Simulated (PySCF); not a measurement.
Gas-phase reaction: GeH4 + 2 C2H4 = Ge(CH3)4

Method: PySCF energies (xtb for GFN2) plus ideal-gas RRHO corrections (1 bar). † marks an energy on the PBE0/def2-TZVP geometry and frequencies; other levels use their own. MP2 freezes the core. 6-31G* has spherical d functions here. All species are closed-shell singlets. B3LYP is the form with VWN-RPA correlation. Ge: all electrons, no relativistic terms. MP2 isn't extrapolated to the basis-set limit.

```csv
level,"ΔH°(298 K), kJ"
B3LYP/6-31G*,___
B3LYP/def2-TZVP†,___
GFN2-xTB,-206
HF/6-31G*,-242
MP2/def2-SVP†,___
MP2/def2-TZVPP†,-342
PBE/def2-TZVP†,-291
LDA/def2-TZVP†,___
ωB97M-V/def2-TZVP†,-305
```

### Question
Some entries are withheld; supply them.

### Answer

- B3LYP/6-31G*, ΔH°(298 K), kJ: -267
- B3LYP/def2-TZVP†, ΔH°(298 K), kJ: -253
- MP2/def2-SVP†, ΔH°(298 K), kJ: -303
- LDA/def2-TZVP†, ΔH°(298 K), kJ: -358
